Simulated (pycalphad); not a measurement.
An equivalent pycalphad script:

```python
from pycalphad import Database, equilibrium, calculate, variables as v
import numpy as np
db = Database('COST507.tdb')
comps = ['MG', 'AL', 'VA']
phases = ['ALMG_BETA', 'ALMG_EPS', 'ALMG_GAMMA', 'FCC_A1', 'HCP_A3', 'LIQUID']
eq = equilibrium(db, comps, phases, {v.X('AL'): 0.0338, v.T: np.arange(1050, 349, -25), v.P: 101325, v.N: 1}, output=['HM', 'SM'])
```

Computed with pycalphad from the COST 507 light-alloy database (1999), at 1 atm. The database dates from 1999; later assessments differ in places, in temperatures and in the compounds included. Phase fractions are per mole of atoms. Kinetics are ignored, which matters at the lower temperatures.

Results at three of the temperatures:

```
T = 875.00 K, P = 101325 Pa, N = 1 mol of atoms
G = -39038 J/mol, H = 17636 J/mol, S = 64.77 J/(mol K)  (SER reference)
chemical potentials (J/mol): Mg -38500, Al -54405
phase             fraction      x(Mg)      x(Al)
HCP_A3              0.8389     0.9759     0.0241
LIQUID              0.1611     0.9157     0.0843
```

```
T = 500.00 K, P = 101325 Pa, N = 1 mol of atoms
G = -18057 J/mol, H = 5569 J/mol, S = 47.25 J/(mol K)  (SER reference)
chemical potentials (J/mol): Mg -17915, Al -22119
phase             fraction      x(Mg)      x(Al)
HCP_A3              1.0000     0.9662     0.0338
```

```
T = 400.00 K, P = 101325 Pa, N = 1 mol of atoms
G = -13651 J/mol, H = 2627 J/mol, S = 40.69 J/(mol K)  (SER reference)
chemical potentials (J/mol): Mg -13507, Al -17781
phase             fraction      x(Mg)      x(Al)
HCP_A3              0.9484     0.9869     0.0131
ALMG_GAMMA          0.0516     0.5860     0.4140
```

Changes of the phase set, refined by bisection:

| T (°C) | phases above | phases below |
|---|---|---|
| 630.6 | liquid | hcp + liquid |
| 581.2 | hcp + liquid | hcp |
| 224.8 | hcp | ALMG_GAMMA + hcp |

Database names, with the compositions (at.%) that they take in these runs: ALMG_GAMMA: Mg 59 Al 41. HCP_A3 is hcp.
